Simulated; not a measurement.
Unnamed-code run on ZrAg2 (P1, 3 atoms in the cell): self-consistent single point

Method: LDA (PW92), PAW files made with PBE (plane waves; the unnamed code).

Input:

Input for the unnamed code:
```yaml
# ZrAg2
crystal:
  lattice:
    - [-1.771670, 1.771670, 4.504920]
    - [1.771670, -1.771670, 4.504920]
    - [1.771670, 1.771670, -4.504920]
  atoms:
    - { symbol: Zr, position_ang: [0.021790, -0.072275, -0.019033] }
    - { symbol: Ag, position_ang: [0.028545, 0.018000, 6.018780] }
    - { symbol: Ag, position_ang: [-0.050335, 0.054275, 3.010093] }
basis:
  ecutwfc: 420.0 eV
kpoints:
  mp_grid:
    grid: [6, 6, 7]
hamiltonian:
  xc: lda
  pseudopotentials:
    paw: { folder: ./paw }
    kind: paw
scf:
  occupations:
    method: gaussian
    width: 0.1 eV
output:
  forces: true
  eigenvalues: true
  stress: true
```

The program printed (abridged):

```
basis.fft_grid_basis auto: the FFT boxes are laid along the combinations [[1, 0, 1], [0, 1, 1], [0, 0, 1]] of the cell's own vectors, 3.543, 3.543 and 5.155 Å …
Pseudopotentials: kind: paw
Pseudopotential: Zr, paw, valence charge 12
Pseudopotential: Ag, paw, valence charge 19
Crystal: 3 atoms, lattice volume = 56.560 Å³
Basis set: ecut = 420 eV, 1087 PW (Γ), FFT grids on a1+a3, a2+a3, a3
Bands: 30, of which v1, the nominal top of the filled ones, is band 25 counted from 1 (24 counted from 0)
Symmetry: 1 space group operations
Space group: P1 (ITA 1), of the structure as read, at distance tolerance 3.8e-5 Å
k-points: 128 of 252 (time reversal used)
PAW frozen core: Zr, regenerated for the run's functional, and the local potential with it
PAW frozen core: Ag, regenerated for the run's functional, and the local potential with it
Initial density: superposition of atomic densities (chi_scale 0.1, normalization cell, long waves kept (reshape's long-wave potential 0.00 eV rms))
Initial wavefunctions: pseudopotential atomic-orbital guess
Eigensolver: davidson
Functional: x = slater, c = lda
SCF iter   1: F=—  HF=-18999.924325 eV  |F-HF|=—  |Δ(HF+E_count)|=         —  Δρ=2.06e-1  dr2=3.93e1  ethr=3.10e-3  ⟨swp⟩=4.7  Hψ=13050  notcnv=0
all-band conjugate gradients solve this SCF's bands
preconditioner: auto → Kerker (q_TF=auto, 2.673 Å⁻¹)
SCF iter   2: F=—  HF=-18995.936282 eV  |F-HF|=—  |Δ(HF+E_count)|=    3.99e0  Δρ=9.33e-2  dr2=1.04e1  ethr=3.10e-3  ⟨swp⟩=2.0  Hψ=8385  notcnv=0  defer=66
SCF iter   3: F=—  HF=-18994.389940 eV  |F-HF|=—  |Δ(HF+E_count)|=    1.55e0  Δρ=2.97e-2  dr2=1.34e0  ethr=3.10e-3  ⟨swp⟩=2.3  Hψ=6986  notcnv=0  defer=72
SCF iter   4: F=—  HF=-18994.125386 eV  |F-HF|=—  |Δ(HF+E_count)|=   2.65e-1  Δρ=5.76e-3  dr2=3.69e-2  ethr=2.68e-3  ⟨swp⟩=2.1  Hψ=5373  notcnv=0  defer=80
SCF iter   5: F=—  HF=-18994.117382 eV  |F-HF|=—  |Δ(HF+E_count)|=   8.00e-3  Δρ=1.11e-3  dr2=6.84e-4  ethr=7.37e-5  ⟨swp⟩=2.0  Hψ=4662  notcnv=0  defer=80
SCF iter   6: F=—  HF=-18994.117312 eV  |F-HF|=—  |Δ(HF+E_count)|=   7.06e-5  Δρ=1.53e-4  dr2=1.02e-5  ethr=1.37e-6  ⟨swp⟩=2.0  Hψ=5316  notcnv=0  defer=80
SCF iter   7: F=—  HF=-18994.117312 eV  |F-HF|=—  |Δ(HF+E_count)|=   2.62e-7  Δρ=3.62e-5  dr2=1.02e-6  ethr=2.04e-8  ⟨swp⟩=2.7  Hψ=6629  notcnv=0  defer=80
SCF iter   8: F=-18994.117311 eV  HF=-18994.117311 eV  |F-HF|=4.03e-9  |Δ(HF+E_count)|=   1.93e-7  Δρ=7.34e-6  dr2=2.32e-8  ethr=2.00e-10  ⟨swp⟩=6.8  Hψ=16829  notcnv=0
SCF 1 converged in 8 iterations: F = -18994.117311 eV  dr2 = 2.32e-8
SCF converged after 8 iterations
Free energy (F): -18994.117311 eV
Harris-Foulkes:  -18994.117311 eV  (|F-HF|=4.03e-9)
Internal energy: -18994.108266 eV  (E = F + TS)
E sigma→0 (E₀):  -18994.112789 eV
Entropy (-TS):   -0.009045 eV (-3.015 meV/atom)
Fermi energy:    16.339718 eV
--- Per-component energies (eV) ---
  E_band       = -612.582973
  E_kinetic    = 1249.027577
  E_local      = -5259.968959  (includes V_loc(G=0)·N_el)
  E_nonlocal   = 153.148082
  E_hartree    = 2463.889844
  E_xc         = -470.637853
  E_vxc        = -585.823638  (∫ρ·V_xc dr)
  E_paw        = -10502.850006  (= ΣΔE_a)
  E_vpaw       = -1096.750189  (= ΣTr[D̂ρ^β])
  E_aug_tail   = 0.000699  (compensation charges beyond the density's cutoff)
  E_ewald      = -6628.537668
  E_core_change = 1.820016  (= ΣΔE_core)
  E_smearing   = -0.009045  (= −TS)
  E_closure    = 0.000000  (closes the sum)
  Σ components = -18994.117311   (vs F -18994.117311, Δ=0.00e0)
--- Forces (eV/Å), atoms counted from 1 ---
  atom   1  Zr    -0.16092111     0.49276589     0.23055884
  atom   2  Ag    -0.13576570    -0.13329838     0.28047596
  atom   3  Ag     0.29668427    -0.35946310    -0.51104800
  max |Σ_I F_I| component: 1.32e-5 eV/Å
--- Stress (GPa, compression-positive) ---
       -5.888987      -0.342329      -0.080369
       -0.342329      -6.173238       0.194812
       -0.080370       0.194812      -7.979050
  P = ⅓ Tr σ = -6.6804 GPa (-66.804 kbar)
  The stress holds the Pulay correction. Without it, at fixed plane waves, as pw.x and ABINIT print it: P = -6.7144 GPa
--- Band table (eV; the first three rows and the last of 128) ---
  k-point 0: bands = ["-76.3425", "-76.2991", "-39.9104", "-39.8582", "-39.8323", "-39.8209", "-39.7678", "-39.7641", "-33.0705", "-11.2517", "-11.0082", "-11.0028", "8.7043", "10.2310", "10.6485", "10.6888", "10.9036", "10.9795", "11.1387", [...]
  k-point 1: bands = ["-76.3422", "-76.2993", "-39.9093", "-39.8634", "-39.8327", "-39.8149", "-39.7723", "-39.7653", "-33.0653", "-11.2437", "-11.0440", "-11.0388", "9.2660", "10.3544", "10.5346", "10.6641", "10.8970", "10.9322", "11.1087", [...]
  k-point 2: bands = ["-76.3417", "-76.2994", "-39.9055", "-39.8683", "-39.8354", "-39.8184", "-39.7732", "-39.7661", "-33.0539", "-11.2283", "-11.1210", "-11.1154", "9.9086", "10.3207", "10.5132", "10.6420", "10.9574", "11.0526", "11.1122", [...]
  k-point 127: bands = ["-76.3421", "-76.2995", "-39.8971", "-39.8671", "-39.8356", "-39.8254", "-39.7676", "-39.7625", "-33.0675", "-11.2600", "-11.0163", "-11.0114", "9.8209", "9.9341", "10.3187", "10.5291", "10.6922", "10.8696", "11.3741", [...]
```

The run converged in 8 iterations.

The starting cell comes from a database of computed structures (which also holds hypothetical and non-ambient phases and stackings), without a prior relaxation at this level. Its atoms were displaced at random from the sites of space group no. 139. With a pressure of about -7 GPa the cell is away from its equilibrium volume at this level. The unnamed code's pressure includes its estimate of the finite-basis (Pulay) stress.

Cost on one core of a shared machine: roughly 30 s.
